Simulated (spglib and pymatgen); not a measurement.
TbGa$_{2}$Ag: a form to analyse

Given:

```
TbGa2Ag
1.0
    6.94082     0.00000     0.00000
    0.00000     4.32964     0.00000
    0.00000     0.00000    10.17899
Tb Ga Ag
4 8 4
Direct
  0.28019   0.25000   0.32690
  0.71981   0.75000   0.67310
  0.21981   0.75000   0.82690
  0.78019   0.25000   0.17310
  0.42697   0.25000   0.65299
  0.57303   0.75000   0.34701
  0.07303   0.75000   0.15299
  0.92697   0.25000   0.84701
  0.20320   0.25000   0.03655
  0.79680   0.75000   0.96345
  0.29680   0.75000   0.53655
  0.70320   0.25000   0.46345
  0.04479   0.25000   0.59644
  0.95521   0.75000   0.40356
  0.45521   0.75000   0.09644
  0.54479   0.25000   0.90356
```

Reduce this cell to its standard setting and name the space group.

Orthorhombic, point group mmm, Pearson symbol oP16; the primitive cell holds 16 atoms. Sites, in one of the equivalent choices of origin:

Space group Pnma (No. 62); a = 6.9408 Å, b = 4.3296 Å, c = 10.1790 Å, α = β = γ = 90.00°

```json
[
 {"atom": "Tb", "site": "4c", "symmetry": ".m.", "x": "0.2802", "y": "0.2500", "z": "0.3269"},
 {"atom": "Ga", "site": "4c", "symmetry": ".m.", "x": "0.0730", "y": "0.7500", "z": "0.1530"},
 {"atom": "Ga", "site": "4c", "symmetry": ".m.", "x": "0.2032", "y": "0.2500", "z": "0.0365"},
 {"atom": "Ag", "site": "4c", "symmetry": ".m.", "x": "0.0448", "y": "0.2500", "z": "0.5964"}
]
```

The structure is the DFT-relaxed one (GGA, GGA+U or r2SCAN) of Materials Project entry mp-1208317. Analysis: spglib and pymatgen, 0.01 Å.
